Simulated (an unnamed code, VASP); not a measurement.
# TaSiAu (TaSiAu in the AlB2 type): VASP beside the unnamed code, part 2 of 2

One calculation is typed for both programs; each brings its own data sets. How far apart do they land? The cell is generated by rule, not measured, and may not be a known phase. The cell is taken from a series of runs on this material, whose earlier steps may have relaxed, scaled, displaced or heated it; both programs get it as it stands.

VASP 6.6.1 and the unnamed code.

So far: The starting structure; the unnamed code: relaxation of cell and atoms, PBE.

### 3. VASP: relaxation of cell and atoms, PBE

Level of this step: PBE; plane waves and PAW (Ta_pv, Si, Au); invented cell (VASP).

The same cell, functional, mesh and smearing now go to VASP, with its own data sets.

Lines of VASP's logs that name or quote its potential files are left out.

INCAR reads:

```
SYSTEM = TaSiAu
PREC = Accurate
ENCUT = 500
EDIFF = 1E-07
NELM = 120
ISMEAR = 0
SIGMA = 0.1
LREAL = .FALSE.
ALGO = Normal
GGA = PE
NBANDS = 19
LASPH = .TRUE.
LORBIT = 11
LWAVE = .FALSE.
LCHARG = .FALSE.
ISIF = 3
IBRION = 2
NSW = 80
EDIFFG = -0.005
GGA_COMPAT = .FALSE.
NELMIN = 4
KPAR = 2
```

POSCAR reads:

```
TaSiAu
1.0
    4.1036290000     -0.0000030000      0.0000000000
   -2.0518120000      3.5538480000      0.0000000000
    0.0000000000      0.0000000000      3.4507100000
Ta Si Au
1 1 1
Direct
    0.0000000000      0.0000000000      0.0000000000
    0.3333334146      0.6666666667      0.5000000000
    0.6666665854      0.3333333333      0.5000000000
```

KPOINTS reads:

```
Automatic mesh
0
Gamma
9 9 8
0 0 0
```

The projector-augmented-wave data sets are Ta_pv, Si and Au (PBE family, release 64).

The run is started by

```console
mpirun -np 2 vasp_std
```

Numbers of over 12 decimals in the logs are rounded to 6 here.

Output:

```text
[banner, memory and clock lines left out]
running    2 mpi-ranks, on    1 nodes
 distrk:  each k-point on    1 cores,    2 groups
 distr:  one band on    1 cores,    1 groups

 POSCAR found type information on POSCAR TaSiAu
 POSCAR found :  3 types and       3 ions
 LDA part: xc-table for (Slater+PW92), standard interpolation
 POSCAR, INCAR and KPOINTS ok, starting setup
 FFT: planning ... GRIDC
 FFT: planning ... GRID_SOFT
 FFT: planning ... GRID
 WAVECAR not read
 entering main loop
       N       E                     dE             d eps       ncg     rms          rms(c)
DAV:   1     0.159157631556E+03    0.15916E+03   -0.13221E+04  2280   0.128E+03
DAV:   2    -0.174649613166E+02   -0.17662E+03   -0.17285E+03  2566   0.315E+02
DAV:   3    -0.225986674702E+02   -0.51337E+01   -0.50581E+01  2938   0.491E+01
DAV:   4    -0.226470762964E+02   -0.48409E-01   -0.48312E-01  2657   0.480E+00
DAV:   5    -0.226476179988E+02   -0.54170E-03   -0.54165E-03  2692   0.530E-01    0.170E+01
DAV:   6    -0.204936537308E+02    0.21540E+01   -0.78358E+00  2585   0.233E+01    0.836E+00
DAV:   7    -0.203968266186E+02    0.96827E-01   -0.56931E-01  2696   0.555E+00    0.362E+00
DAV:   8    -0.203601487189E+02    0.36678E-01   -0.95566E-02  2501   0.214E+00    0.197E+00
DAV:   9    -0.203540125731E+02    0.61361E-02   -0.11105E-02  2578   0.661E-01    0.373E-01
DAV:  10    -0.203536580572E+02    0.35452E-03   -0.17038E-03  2529   0.216E-01    0.152E-01
DAV:  11    -0.203536498930E+02    0.81642E-05   -0.21427E-04  2598   0.107E-01    0.290E-02
DAV:  12    -0.203536406770E+02    0.92160E-05   -0.29791E-05  2536   0.438E-02    0.149E-02
DAV:  13    -0.203536411284E+02   -0.45139E-06   -0.17288E-06  2506   0.110E-02    0.122E-03
DAV:  14    -0.203536411357E+02   -0.73182E-08   -0.75121E-08  1400   0.193E-03
   1 F= -.20353641E+02 E0= -.20351754E+02  d E =-.203536E+02
 curvature:   0.00 expect dE= 0.000E+00 dE for cont linesearch  0.000E+00
 trial: gam= 0.00000 g(F)=  0.333E-42 g(S)=  0.160E-03 ort = 0.000E+00 (trialstep = 0.100E+01)
 search vector abs. value=  0.160E-03
 bond charge predicted
       N       E                     dE             d eps       ncg     rms          rms(c)
DAV:   1    -0.203552957336E+02   -0.16546E-02   -0.35262E-02  2391   0.184E+00    0.293E-01
DAV:   2    -0.203537080607E+02    0.15877E-02   -0.50507E-03  2370   0.690E-01    0.120E-01
DAV:   3    -0.203536054458E+02    0.10261E-03   -0.36457E-04  2523   0.142E-01    0.522E-02
DAV:   4    -0.203535837385E+02    0.21707E-04   -0.55270E-05  2428   0.505E-02    0.359E-02
DAV:   5    -0.203535837814E+02   -0.42877E-07   -0.14244E-05  2667   0.252E-02    0.128E-02
DAV:   6    -0.203535851698E+02   -0.13884E-05   -0.15386E-06  2664   0.883E-03    0.351E-03
DAV:   7    -0.203535853443E+02   -0.17455E-06   -0.34977E-07  2433   0.460E-03    0.621E-04
DAV:   8    -0.203535853477E+02   -0.33483E-08   -0.14236E-08  1200   0.109E-03
   2 F= -.20353585E+02 E0= -.20351701E+02  d E =0.557880E-04
 trial-energy change:    0.000056  1 .order    0.000064   -0.000160    0.000289
 step:   0.3839(harm=  0.3568)  dis= 0.00000  next Energy=   -20.353672 (dE=-0.313E-04)
 bond charge predicted
       N       E                     dE             d eps       ncg     rms          rms(c)
DAV:   1    -0.203543290727E+02   -0.74373E-03   -0.13393E-02  2385   0.114E+00    0.181E-01
DAV:   2    -0.203537268100E+02    0.60226E-03   -0.19002E-03  2364   0.424E-01    0.743E-02
DAV:   3    -0.203536856882E+02    0.41122E-04   -0.13657E-04  2520   0.861E-02    0.329E-02
DAV:   4    -0.203536756050E+02    0.10083E-04   -0.20910E-05  2417   0.309E-02    0.224E-02
DAV:   5    -0.203536735450E+02    0.20600E-05   -0.53828E-06  2683   0.156E-02    0.789E-03
DAV:   6    -0.203536729918E+02    0.55328E-06   -0.59342E-07  2574   0.555E-03    0.223E-03
DAV:   7    -0.203536728572E+02    0.13455E-06   -0.13296E-07  1311   0.296E-03    0.377E-04
DAV:   8    -0.203536728589E+02   -0.17326E-08   -0.99717E-09  1173   0.840E-04
   3 F= -.20353673E+02 E0= -.20351787E+02  d E =-.317232E-04
 curvature:  -0.18 expect dE=-0.500E-06 dE for cont linesearch -0.108E-06
 trial: gam= 0.00000 g(F)=  0.738E-42 g(S)=  0.281E-05 ort =-0.985E-05 (trialstep = 0.877E+00)
 search vector abs. value=  0.281E-05
 reached required accuracy - stopping structural energy minimisation
```

OUTCAR, selected parts (step 3):

```text
ion  position               nearest neighbor table
   1  0.000  0.000  0.000-   3 2.93   3 2.93   2 2.93   2 2.93   3 2.93   3 2.93   2 2.93   2 2.93
                             2 2.93   3 2.93   2 2.93   3 2.93
   2  0.333  0.667  0.500-   3 2.37   3 2.37   3 2.37   1 2.93   1 2.93   1 2.93   1 2.93   1 2.93
                             1 2.93
   3  0.667  0.333  0.500-   2 2.37   2 2.37   2 2.37   1 2.93   1 2.93   1 2.93   1 2.93   1 2.93
                             1 2.93

  LATTYP: Found a hexagonal cell.
 ALAT       =     4.1036290000
 C/A-ratio  =     0.8408922931

 Subroutine GETGRP returns: Found 12 space group operations
 (whereof 12 operations were pure point group operations)

The static configuration has the point symmetry D_3h.

 Found     60 irreducible k-points:

   k-points           NKPTS =     60   k-points in BZ     NKDIM =     60   number of bands    NBANDS=     19

   dimension x,y,z NGX =    30 NGY =   30 NGZ =   28
   dimension x,y,z NGXF=    60 NGYF=   60 NGZF=   56

   ENCUT  =  500.0 eV  36.75 Ry    6.06 a.u.   7.48  7.48  6.29*2*pi/ulx,y,z

   NELECT =      26.0000    total number of electrons

 k-points in reciprocal lattice and weights: Automatic mesh
   0.00000000  0.00000000  0.00000000       0.002
   0.11111111  0.00000000  0.00000000       0.009
   0.22222222 -0.00000000  0.00000000       0.009
   0.33333333 -0.00000000  0.00000000       0.009
   0.44444444 -0.00000000  0.00000000       0.009
   0.11111111  0.11111111  0.00000000       0.009
   0.22222222  0.11111111  0.00000000       0.019
   0.33333333  0.11111111  0.00000000       0.019
   0.44444444  0.11111111  0.00000000       0.009
[...]
0.33333333  0.22222222  0.50000000       0.019
   0.33333333  0.33333333  0.50000000       0.003

 average (electrostatic) potential at core
       1 -34.9376       2 -81.1026       3 -66.5771

 E-fermi :   9.0524

 k-point     1 :       0.0000    0.0000    0.0000
  band No.  band energies     occupation
    ...
      8       3.1959      2.00000
      9       3.1959      2.00000
     10       6.8036      2.00000
     11       6.8036      2.00000
     12       7.1547      2.00000
     13       9.5043      0.00000
     14       9.9414      0.00000
     15       9.9414      0.00000
     16      11.0188      0.00000
     17      13.0725      0.00000
    ...

 k-point     2 :       0.1111    0.0000    0.0000
  band No.  band energies     occupation
    ...
      9       3.1679      2.00000
     10       6.2677      2.00000
     11       6.8285      2.00000
     12       7.3561      2.00000
     13       8.8299      1.99835
     14      10.0004      0.00000
     15      10.9298      0.00000
     16      11.2778      0.00000
     17      11.8767      0.00000
     18      12.0810      0.00000
    ...

 k-point     3 :       0.2222   -0.0000    0.0000
  band No.  band energies     occupation
    ...
      9       3.0987      2.00000
     10       5.2185      2.00000
     11       6.8674      2.00000
     12       7.4193      2.00000
     13       8.3477      2.00000
     14      10.1484      0.00000
     15      10.5925      0.00000
     16      10.8743      0.00000
     17      12.2342      0.00000
     18      12.2368      0.00000
    ...

  Total        0.0082387      0.0082387     -0.0062384     -0.0000000      0.0000000     -0.0000000
  in kB        0.2625769      0.2625768     -0.1988244     -0.0000000      0.0000000     -0.0000000
  external PRESSURE =       0.1087764 kB  Pullay stress =       0.0000000 kB

  energy-cutoff  :      500.00
  volume of cell :       50.27
      direct lattice vectors                 reciprocal lattice vectors
     4.102149096 -0.000002999  0.000000000     0.243774763  0.140743212 -0.000000000
    -2.051072049  3.552566365 -0.000000000     0.000000206  0.281486767 -0.000000000
     0.000000000  0.000000000  3.449514495    -0.000000000  0.000000000  0.289895868

 POSITION                                       TOTAL-FORCE (eV/Angst)
 -----------------------------------------------------------------------------------
      0.00000      0.00000      0.00000         0.000000      0.000000      0.000000
      0.00000      2.36838      1.72476         0.000000      0.000000      0.000000
      2.05108      1.18419      1.72476        -0.000000     -0.000000     -0.000000
 -----------------------------------------------------------------------------------
    total drift:                                0.000143      0.000002      0.000000

  FREE ENERGIE OF THE ION-ELECTRON SYSTEM (eV)
  ---------------------------------------------------
  free  energy   TOTEN  =       -20.3536728589 eV

  energy  without entropy=      -20.3499005110  energy(sigma->0) =      -20.35178668

 reached required accuracy - stopping structural energy minimisation

 total charge
# of ion       s       p       d       tot
------------------------------------------
    1        0.252   6.104   2.272   8.628
    2        0.720   0.902   0.000   1.622
    3        0.707   0.745   8.601  10.053
--------------------------------------------------
tot          1.678   7.751  10.873  20.302

[... 3 further parts left out ...]
```

CONTCAR:

```
TaSiAu
   1.00000000000000
     4.1021490958405806   -0.0000029988772599    0.0000000000000000
    -2.0510720487865037    3.5525663653409270   -0.0000000000000000
     0.0000000000000000    0.0000000000000000    3.4495144952403165
  Ta              Si              Au
     1     1     1
Direct
     0.0000000000000000    0.0000000000000000    0.0000000000000000
     0.3333334145999984    0.6666666667000030    0.5000000000000000
     0.6666665854000016    0.3333333332999970    0.5000000000000000
```

The run keeps the 12 symmetry operations of its start, so it cannot find a distortion of lower symmetry.

### 4. Side by side

Known differences besides the potentials themselves: the data sets hold 36 valence electrons in the unnamed code (on its PAW soft_1 files) and 26 in VASP; the cutoff is 420 eV in the unnamed code and 500 eV in VASP; the unnamed code adds a Pulay correction to the stress that steers its cell, VASP none. Total energies have different zeros and are not compared.

Both answers:

```
                                         quantity  unnamed  VASP  difference
                                      volume (Å³)   50.32  50.27     +0.11 %
edge a after relaxation, in the typed setting (Å)   4.104  4.102     +0.04 %
edge c after relaxation, in the typed setting (Å)   3.451  3.450     +0.03 %
```

### 5. Outcome

```
difference in volume (relaxation of cell and atoms, PBE) : 0.11 %
```

In words: The difference in volume is 0.11 % (relaxation of cell and atoms, PBE), within the 1.2 % picked in this series as the mark of a large difference, as far as the stopping tolerances let one tell. The data sets hold unlike numbers of valence electrons (36 in the unnamed code and 26 in VASP), so part of the differences may come from the potentials. Such differences can come from data sets, numerical settings and the points named under the comparisons, not from the functional's error against experiment.

[Lines on the potential files, build, host, timing and source positions are cut from VASP's logs without a mark.]

[Logs are printed without paths, hosts, clocks, repeated set-up lines and the standing remarks that a program may print on its own settings, such as how far it seeks lower states.]

[Hosts, paths, dates, database ids (printed as entryN), source tags and the programs' standing remarks are cut or masked in the printed files.]

[VASP runs that did not converge can be left out without a line of their own.]
